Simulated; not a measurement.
A self-consistent single point of a (001) slab of Ti (cut from a parent of space group no. 194; 4 atoms in the cell) with the unnamed code.

Level of theory: PBE (plane waves, PAW; the unnamed code).

The change in words: lattice scaled in the plane by 0.98. Reference geometry:
```
CELL_PARAMETERS angstrom
      2.93221     0.00000     0.00000
     -1.46610     2.53937     0.00000
      0.00000     0.00000    16.96130
ATOMIC_POSITIONS crystal
  Ti 0.33333 0.66667 0.29479
  Ti 0.66667 0.33333 0.43160
  Ti 0.33333 0.66667 0.56841
  Ti 0.66667 0.33333 0.70521
```

Reference input (self-consistent single point, DFT, PBE, plane waves, default PAW files): basis.ecutwfc = 30.9 Ry; kpoints.mp_grid.grid = 9 9 1; hamiltonian.xc = pbe; hamiltonian.pseudopotentials = {kind: paw} (the program's default PAW files); scf.occupations.method = gaussian; scf.occupations.width = 0.02 Ry. This run's input differs from it in these lines:

```diff
@@ -2,4 +2,4 @@
   lattice:
-    - [2.932207, 0.000000, 0.000000]
-    - [-1.466104, 2.539366, 0.000000]
+    - [2.873563, 0.000000, 0.000000]
+    - [-1.436782, 2.488579, 0.000000]
     - [0.000000, 0.000000, 16.961300]
```

Log, with long lists cut:

```
SCF iter   1: F=—  HF=-9996.900623 eV  |F-HF|=—  |Δ(HF+E_count)|=         —  Δρ=9.71e-3  dr2=9.17e-1  ethr=1.77e-3  ⟨swp⟩=5.1  Hψ=3161  notcnv=0
all-band conjugate gradients solve this SCF's bands
automatic band count: the SCF goes on with 34 bands, as 29 were too few: the levels above may hold too much charge
preconditioner: auto → LDOS
SCF iter   2: F=—  HF=-9996.886117 eV  |F-HF|=—  |Δ(HF+E_count)|=   1.45e-2  Δρ=2.80e-3  dr2=2.56e-2  ethr=1.77e-3  ⟨swp⟩=1.0  Hψ=504  notcnv=0
   [... lines left out ...]
SCF iter   5: F=—  HF=-9996.885419 eV  |F-HF|=—  |Δ(HF+E_count)|=   2.23e-5  Δρ=1.24e-4  dr2=3.75e-5  ethr=1.80e-7  ⟨swp⟩=2.9  Hψ=753  notcnv=0
SCF iter   6: F=—  HF=-9996.885424 eV  |F-HF|=—  |Δ(HF+E_count)|=   4.72e-6  Δρ=3.96e-5  dr2=1.60e-6  ethr=7.81e-8  ⟨swp⟩=2.2  Hψ=523  notcnv=0
SCF iter   7: F=—  HF=-9996.885426 eV  |F-HF|=—  |Δ(HF+E_count)|=   1.62e-6  Δρ=1.30e-5  dr2=1.64e-7  ethr=3.33e-9  ⟨swp⟩=2.0  Hψ=490  notcnv=0
SCF iter   8: F=-9996.885426 eV  HF=-9996.885426 eV  |F-HF|=2.01e-9  |Δ(HF+E_count)|=   1.41e-7  Δρ=3.87e-6  dr2=2.76e-8  ethr=2.08e-10  ⟨swp⟩=9.4  Hψ=1694  notcnv=0
SCF 1 converged in 8 iterations: F = -9996.885426 eV  dr2 = 2.76e-8
Free energy (F): -9996.885426 eV
Internal energy: -9996.591162 eV  (E = F + TS)
E sigma→0 (E₀):  -9996.738294 eV
Entropy (-TS):   -0.294264 eV (-73.566 meV/atom)
Fermi energy:    5.890240 eV
--- Forces (eV/Å), atoms counted from 1 ---
  atom   1  Ti     0.00000000    -0.00000000     0.22665198
  atom   2  Ti     0.00000000     0.00000000    -0.57293623
  atom   3  Ti     0.00000000    -0.00000000     0.57293623
  atom   4  Ti    -0.00000000     0.00000000    -0.22665198
--- Stress (GPa, compression-positive) ---
        1.147670       0.000000      -0.000000
        0.000000       1.147670      -0.000000
        0.000000      -0.000000      -0.326761
  P = ⅓ Tr σ = 0.6562 GPa (6.562 kbar)
  The stress holds the Pulay correction. Without it, at fixed plane waves, as pw.x and ABINIT print it: P = 0.6479 GPa
```

The run converged in 8 iterations. Against the reference run the free energy drops by 2.1 meV/atom and the largest force goes from 0.617 to 0.573 eV/Å.

The starting cell comes from a database of computed structures (which also holds hypothetical and non-ambient phases and stackings), without a prior relaxation at this level. The slab is cut from that crystal, and its faces are unrelaxed. Its lattice was rescaled in the plane by a random factor within 2.5 % of one. For this run, on top of that: lattice scaled in the plane by 0.98. Spin polarisation is off.

Keys are those of the unnamed code.
